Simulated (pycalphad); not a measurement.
All values are pycalphad results on the COST 507 light-alloy database (1999) (1 atm), not direct measurements. These are 1990s assessments: newer ones move some temperatures and phases. Diffusion is slow at the low end, where real alloys seldom reach equilibrium.

Molar enthalpy of Mg-2.04Al-15.16Li (at.%) in equilibrium (SER reference):

```csv
T (K),H (kJ/mol),phases
1050,28.04,liquid
1010,26.70,liquid
970,25.37,liquid
930,24.03,liquid
910,23.36,liquid
890,22.70,liquid
850,16.24,hcp + liquid
810,13.36,hcp
790,12.76,hcp
770,12.16,hcp
730,10.96,hcp
690,9.79,hcp
650,8.63,hcp
610,7.28,hcp + ALLI
570,5.88,hcp + ALLI
530,4.60,hcp + ALLI
490,3.40,hcp + ALLI
450,2.25,hcp + ALLI
410,1.16,hcp + ALLI
370,0.10,hcp + ALLI
```

Cooling from 890 K to 810 K, across the freezing range, releases 9.3 kJ/mol, or 430 J/g. The slope is 33 J/(mol K) in the liquid and 30 J/(mol K) just below the solidus, where it includes any heat of precipitation. Liquidus 877 K, solidus 811 K. Changes were sought between steps of 20 K, so a narrower field can be missed.

Database names, with the compositions (at.%) that they take in these runs: ALLI: Li 50 Al 44 Mg 5.
